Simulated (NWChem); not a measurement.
CH5InS2; SMILES [CH3][In]([SH])[SH]

```xyz
9

In     0.2743     0.0096    -0.0010
C      2.4250     0.0268     0.0019
H      2.8038    -0.5951    -0.8214
H      2.7918    -0.3810     0.9548
H      2.7891     1.0561    -0.1176
S     -1.0917    -1.9816     0.0008
H     -0.0327    -2.8217    -0.0033
S     -1.0410     2.0281     0.0005
H     -2.2208     1.3692     0.0056
```
Atoms are numbered in this order, from 1.

All runs: NWChem. Medium grid unless said otherwise, to which SCAN and Minnesota functionals are sensitive. Coordinates come from a PBE0/def2-SVP optimisation. Not confirmed as a minimum by frequencies. def2 effective core potentials on In; no spin-orbit coupling. Hybrids' shares of exact exchange are those that their runs print; pure functionals count as 0. The functionals differ in more than this share.

```
row                 share of exact exchange  orbital gap (eV)
------------------  -----------------------  ----------------
PBE/def2-SVP                           0.00              4.13
BLYP/def2-SVP                          0.00              4.01
B3LYP/def2-SVP                         0.20              5.59
r2SCAN0/def2-SVP                       0.25          withheld
BHandHLYP/def2-SVP                     0.50              7.82
```

Task: Fit a straight line of the last column on the one before it, predict the withheld value, and compare with the run.

Result: 
1. Means of the 4 shown rows: x = 0.175, y = 5.388. Slope Σ(x − x̄)(y − ȳ)/Σ(x − x̄)² = 1.257/0.1675 = 7.503; intercept 4.074.
2. The shown rows scatter about the line by 0.043 (root mean square); the largest residual is -0.06, at BLYP/def2-SVP.
3. At x = 0.25 (r2SCAN0/def2-SVP; inside the shown range) the line gives 5.95.
4. The run gives 6.43, +0.48 from the line, 11.1 times the scatter.
